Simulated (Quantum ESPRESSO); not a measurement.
Cs2LiBiCl6, space group Fm-3m (No. 225):

```
CELL_PARAMETERS angstrom
      0.00000     5.37776     5.37776
      5.37776     0.00000     5.37776
      5.37776     5.37776     0.00000
ATOMIC_POSITIONS crystal
  Cs 0.75000 0.75000 0.75000
  Cs 0.25000 0.25000 0.25000
  Li 0.50000 0.50000 0.50000
  Bi 0.00000 0.00000 0.00000
  Cl 0.74627 0.25373 0.25373
  Cl 0.25373 0.74627 0.74627
  Cl 0.25373 0.74627 0.25373
  Cl 0.74627 0.25373 0.74627
  Cl 0.25373 0.25373 0.74627
  Cl 0.74627 0.74627 0.25373
```
The geometry is a computed Materials Project entry, not a measured one. It is Cs2LiBiCl6 in Fm-3m; whether this form has been observed was not checked. Stability against distortions was not tested.

```json
[
 {"site": "Cs", "Wyckoff letter": "c", "site symmetry": "-43m"},
 {"site": "Li", "Wyckoff letter": "b", "site symmetry": "m-3m"},
 {"site": "Bi", "Wyckoff letter": "a", "site symmetry": "m-3m"},
 {"site": "Cl", "Wyckoff letter": "e", "site symmetry": "4mm"}
]
```

Cores are frozen. Against all-electron runs on small test molecules, this scheme's |Vzz| missed by −3 to −9 % on Cl.

Question: Where does symmetry force the field gradient to vanish or to be axial, and what does the PAW reconstruction of the field gradient on a scalar-relativistic PBE ground state (a modified build of Quantum ESPRESSO, JTH datasets) give?

Answer: 
| site | by symmetry | Vzz (a.u.) | η_Q |
|---|---|---|---|
| Cs | vanishes (cubic site) | 0 | – |
| Li | vanishes (cubic site) | 0 | – |
| Bi | vanishes (cubic site) | 0 | – |
| Cl | axial, η = 0 (an axis of order 3 or more) | 1.094 | 0.00 |
